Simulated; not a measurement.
This concerns the formation energy of CaO (I4/mmm) from the elements. Reaction: Ca (fcc) + 1/2 O2 (gas) → CaO (I4/mmm). Negative: the products are lower in energy. The value is per atom of the solid.

CaO (I4/mmm), 4 atoms in the cell, strained: lattice held at the given values; this is a structure built by hand that this text hasn't matched to a measured one, k-point mesh 8×8×7 on the run's own vectors.
```yaml
crystal:
  lattice:
    - [3.75481, 0.00000, 0.00000]
    - [0.00000, 3.75481, 0.00000]
    - [0.00000, 0.00000, 4.47661]
  atoms:
    - { symbol: Ca, position: [0.00000, 0.00000, 0.00000] }
    - { symbol: O, position: [0.50000, 0.50000, 0.00000] }
    - { symbol: O, position: [0.00000, 0.00000, 0.50000] }
    - { symbol: Ca, position: [0.50000, 0.50000, 0.50000] }
```

Ca (fcc, Fm-3m), 1 atom in the cell, k-point mesh 18×18×18 on the run's own vectors. Conventional cell: a = b = c = 5.526 Å, α = β = γ = 90.00°.

An isolated O2 molecule (triplet) in a box of 11 × 11 × 13 Å.

Plane-wave PAW calculations with the program, its default PAW set, cutoff 420 eV, 500 eV for r2SCAN. The structures are at rest with PBE, within the held lattices; other levels are single points on them. HSE06 runs on coarser k-point meshes, mended by the PBE difference between the two meshes. Some cells are metallic or hold partly filled levels, where a hybrid on a coarse mesh is less sure. Neutral cells; Fermi-Dirac smearing of at most 0.10 eV in the solids, energies taken to zero width. The lattices are those relaxed with PBE or held as stated, so at other levels the solids can be strained, which adds to the spread. A dispersion term (D3(BJ), or D4 for r2SCAN) was computed beside these levels and is taken off wherever the name lacks it. Nuclei at rest; no vibrational terms.

Problem. Estimate the value that r2SCAN returns for this input.

Solution. -3.04 eV/atom, for Ca (fcc) + 1/2 O2 (gas) → CaO (I4/mmm).

Problem. How does the value move with the functional?

Solution. 
| Functional | value (eV/atom) | less r2SCAN |
|---|---|---|
| HSE06 | -2.84 | 0.20 |

The levels span 0.20 eV/atom, from r2SCAN (-3.04) to HSE06 (-2.84).
